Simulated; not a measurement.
A set of related cells and their band gap.

Cell A: Be3N2 (anti-bixbyite, Ia-3), 40 atoms in the cell, k-point mesh 6×6×6 on the run's own vectors.
```xyz
40
Lattice="-4.0756 4.0756 4.0756 4.0756 -4.0756 4.0756 4.0756 4.0756 -4.0756" Properties=species:S:1:pos:R:3 pbc="T T T"
Be     2.8886     5.0526    -0.9286
Be     1.1869    -0.9771     5.0042
Be     1.1869     5.0526     0.9286
Be     2.8886    -0.9771     3.1470
Be     2.8886     3.0985     5.0042
Be     1.1869     0.9771    -0.9286
Be     1.1869     3.0985     3.1470
Be     2.8886     0.9771     0.9286
Be     3.0985     3.1470     1.1869
Be     0.9771     0.9286     2.8886
Be     3.0985     5.0042     2.8886
Be     0.9771    -0.9286     1.1869
Be     5.0526     0.9286     1.1869
Be    -0.9771     3.1470     2.8886
Be     5.0526    -0.9286     2.8886
Be    -0.9771     5.0042     1.1869
Be     0.9286     1.1869     5.0526
Be     3.1470     2.8886    -0.9771
Be    -0.9286     2.8886     5.0526
Be     5.0042     1.1869    -0.9771
Be     3.1470     1.1869     3.0985
Be     0.9286     2.8886     0.9771
Be     5.0042     2.8886     3.0985
Be    -0.9286     1.1869     0.9771
N      4.0756    -2.0378     3.9042
N      0.0000     6.1133     0.1713
N      4.0756     2.0378     0.1713
N      0.0000     2.0378     3.9042
N     -2.0378     3.9042     4.0756
N      6.1133     0.1713     0.0000
N      2.0378     0.1713     4.0756
N      2.0378     3.9042     0.0000
N      0.1713     4.0756     2.0378
N      3.9042     0.0000     2.0378
N      3.9042     4.0756    -2.0378
N      0.1713     0.0000     6.1133
N     -2.0378     2.0378     2.0378
N      6.1133     2.0378    -2.0378
N      2.0378     2.0378     6.1133
N      2.0378     2.0378     2.0378
```

Cell B: Be3N2 (P6₃/mmc), 10 atoms in the cell; this is a cell whose start was taken from, or built on, an entry of a structure database, and that this text hasn't matched to a measured one, k-point mesh 18×18×4 on the run's own vectors.
```yaml
crystal:
  lattice:
    - [2.85014, 0.00000, 0.00000]
    - [-1.42507, 2.46830, 0.00000]
    - [0.00000, 0.00000, 9.76889]
  atoms:
    - { symbol: Be, position: [0.33333, 0.66667, 0.07833] }
    - { symbol: Be, position: [0.66667, 0.33333, 0.92167] }
    - { symbol: Be, position: [0.66667, 0.33333, 0.57833] }
    - { symbol: Be, position: [0.33333, 0.66667, 0.42167] }
    - { symbol: Be, position: [0.00000, 0.00000, 0.25000] }
    - { symbol: Be, position: [0.00000, 0.00000, 0.75000] }
    - { symbol: N, position: [0.00000, 0.00000, 0.00000] }
    - { symbol: N, position: [0.00000, 0.00000, 0.50000] }
    - { symbol: N, position: [0.33333, 0.66667, 0.25000] }
    - { symbol: N, position: [0.66667, 0.33333, 0.75000] }
```

Computed with an electronic-structure code (plane waves, PAW), its PAW set soft_1, cutoff 500 eV. The structures are at rest with PBE; other levels are single points on them. Neutral cells; Fermi-Dirac smearing of at most 0.05 eV in the solids, energies taken to zero width. The lattices are those relaxed with PBE, so at other levels the solids can be strained. Larger cells are relaxed from a start prepared with the learned potential CHGNet, on a coarser mesh till forces fall under 0.03 eV/Å, which some starts already meet. Cells are local rest points, mostly with their start's symmetry. A dispersion term ran beside these levels; it doesn't touch the electrons. Gaps are highest filled to lowest empty Kohn-Sham level on the run's k-point mesh, states of defects and surfaces included; edges off the mesh make the true gap smaller, and under 0.08 eV counts as none; a gap is called direct where the least direct separation is within 0.02 eV of it.

Question: What does r2SCAN give for the band gap of each cell (eV)?

Answer: 
```
cell           r2SCAN
----  ---------------
A                3.96
B     3.99 (indirect)
```

With r2SCAN the value differs by no more than 0.03 eV between the cells.

The program is a code for electronic structure.
